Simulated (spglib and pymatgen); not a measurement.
```cif
data_In8K16Na8Sb16
_chemical_formula_sum 'K16 Na8 In8 Sb16'
_space_group_name_H-M_alt 'Cmce'
_space_group_IT_number 64
_space_group_name_Hall '-C 2ac 2'
_cell_length_a 14.23830
_cell_length_b 16.64380
_cell_length_c 7.08940
_cell_angle_alpha 90.000
_cell_angle_beta 90.000
_cell_angle_gamma 90.000
loop_
_atom_site_label
_atom_site_type_symbol
_atom_site_symmetry_multiplicity
_atom_site_Wyckoff_symbol
_atom_site_fract_x
_atom_site_fract_y
_atom_site_fract_z
_atom_site_occupancy
K1 K 8 e 0.25000 0.17384 0.25000 1
K2 K 8 f 0.00000 0.32824 0.22090 1
Na1 Na 8 d 0.38092 0.00000 0.00000 1
In1 In 8 d 0.13224 0.00000 0.00000 1
Sb1 Sb 8 e 0.25000 0.39409 0.25000 1
Sb2 Sb 8 f 0.00000 0.10577 0.20609 1
```

**Question.** Compute the powder pattern for Mo Kα radiation (λ = 0.71073 Å).

**Answer.** Simulated powder pattern, Mo Kα, λ = 0.71073 Å (kinematic, ideal powder, no thermal factors, no anomalous dispersion; the 30 strongest lines at most, above 1 %, up to 2θ = 45°):

```
2θ (°)  I/Imax (%)          hkl
------  ----------  -----------
4.89            94        (020)
6.87            54        (111)
9.48           100        (221)
11.46           21        (400)
11.51           16        (002)
12.47           17        (420)
12.51           18        (022)
12.69           13        (331)
12.73           66        (241)
15.10           91        (440)
15.14           83        (042)
16.06           14        (351)
16.27           99        (402)
16.83           36        (261)
17.00           20        (422)
18.69           17        (460)
18.72           16        (062)
18.83           19        (621)
18.89           13        (223)
20.69           18        (641)
20.74           14        (243)
21.31           30        (281)
23.04           20  (800)+(443)
23.13           14        (004)
23.47           14        (661)
25.63           13        (482)
26.90           15        (681)
27.68           29  (842)+(354)
27.74           22        (444)
29.68           21     (4 10 2)
```

Structure: Materials Project mp-505767, relaxed with DFT. Worked out with spglib and pymatgen to 0.01 Å.
